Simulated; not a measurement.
Bond length: PBE against PBE0 for 16 species with O–H bonds (Å; each level at its own relaxed geometries; where no basis is named, def2-TZVP; DFT functionals carry a dispersion term only where D3 is named).

```json
[
 {"species": "SiO(OH)2, singlet", "quantity": "mean O–H bond", "PBE": "0.972", "PBE0": "0.961", "PBE − PBE0": "+0.011"},
 {"species": "[Al(Me)2(OH2)]+, singlet", "quantity": "mean O–H bond", "PBE": "0.978", "PBE0": "0.967", "PBE − PBE0": "+0.010"},
 {"species": "[H5O4Si]+ (SMILES O[Si](O)(O)[OH2+]), singlet", "quantity": "mean O–H bond", "PBE": "0.975", "PBE0": "0.964", "PBE − PBE0": "+0.011"},
 {"species": "ClH3O2Si2, bonds 1 Cl–Si, 1 H–O, 2 H–Si, 3 O–Si (C1), singlet", "quantity": "mean O–H bond", "PBE": "0.974", "PBE0": "0.960", "PBE − PBE0": "+0.014"},
 {"species": "SiF3(OH), singlet", "quantity": "mean O–H bond", "PBE": "0.969", "PBE0": "0.958", "PBE − PBE0": "+0.011"},
 {"species": "GeCl3(OH), singlet", "quantity": "mean O–H bond", "PBE": "0.975", "PBE0": "0.962", "PBE − PBE0": "+0.012"},
 {"species": "Al(Me)(OH)2, singlet", "quantity": "mean O–H bond", "PBE": "0.967", "PBE0": "0.955", "PBE − PBE0": "+0.012"},
 {"species": "ClH5O2Si2 (SMILES O[Si@H](Cl)O[SiH3]), singlet", "quantity": "mean O–H bond", "PBE": "0.970", "PBE0": "0.958", "PBE − PBE0": "+0.012"},
 {"species": "H8OSi3 (SMILES O[SiH2][SiH2][SiH3]), singlet", "quantity": "mean O–H bond", "PBE": "0.969", "PBE0": "0.958", "PBE − PBE0": "+0.011"},
 {"species": "H6O3Si3, O[SiH2][SiH]1O[SiH2]O1 (C1), singlet", "quantity": "mean O–H bond", "PBE": "0.970", "PBE0": "0.958", "PBE − PBE0": "+0.012"},
 {"species": "GeF2(OH)2, singlet", "quantity": "mean O–H bond", "PBE": "0.974", "PBE0": "0.961", "PBE − PBE0": "+0.012"},
 {"species": "AlF2(OH), singlet", "quantity": "mean O–H bond", "PBE": "0.967", "PBE0": "0.956", "PBE − PBE0": "+0.012"},
 {"species": "ClH5OSi2 (SMILES O[Si@@H]([SiH3])Cl), singlet", "quantity": "mean O–H bond", "PBE": "0.971", "PBE0": "0.959", "PBE − PBE0": "+0.011"},
 {"species": "FH5O2Si2 (SMILES O[SiH2][Si@H](O)F), singlet", "quantity": "mean O–H bond", "PBE": "0.972", "PBE0": "0.960", "PBE − PBE0": "+0.012"},
 {"species": "H6O2Si2 (SMILES O[SiH](O)[SiH3]), singlet", "quantity": "mean O–H bond", "PBE": "0.971", "PBE0": "0.959", "PBE − PBE0": "+0.012"},
 {"species": "H6O3Si2 (SMILES O[Si](O)(O)[SiH3]), singlet", "quantity": "mean O–H bond", "PBE": "0.971", "PBE0": "0.959", "PBE − PBE0": "+0.012"}
]
```

Over these rows PBE lies above PBE0 in 16 and below it in 0. Mean signed difference +0.012 Å (median +0.012), mean absolute 0.012 Å. Range: +0.010 ([Al(Me)2(OH2)]+, singlet) to +0.014 (ClH3O2Si2, bonds 1 Cl–Si, 1 H–O, 2 H–Si, 3 O–Si (C1), singlet); nearest: [Al(Me)2(OH2)]+, singlet.

PBE0 is itself an approximate functional, so these are differences between two approximations. How the rows were picked: each rests on the lowest structure that PBE0 found for a species, here main-group singlets alone whose bonds of this kind lie within 0.06 Å of each other, and only if it has the bonds drawn (isomer and cluster sets apart). 38 such values of this class stand on points that pass the checks (modes over 15 cm⁻¹, clear bonding, no singlet with degenerate open orbitals and, where defined, T1 under 0.022 for singlets or 0.03 for open shells and <S²> within 0.1 of the pure value); species with a large T1 in CCSD(T) are not taken. For 34 of them PBE reaches like points (same bonds, angles within 12°, torsions within 30°, angle sums at three-coordinate atoms within 8°) that pass too; the other 4 are left out, so the spread may be understated. These 16, one a species, are a random draw from those not tabulated elsewhere. Differences are taken before rounding.
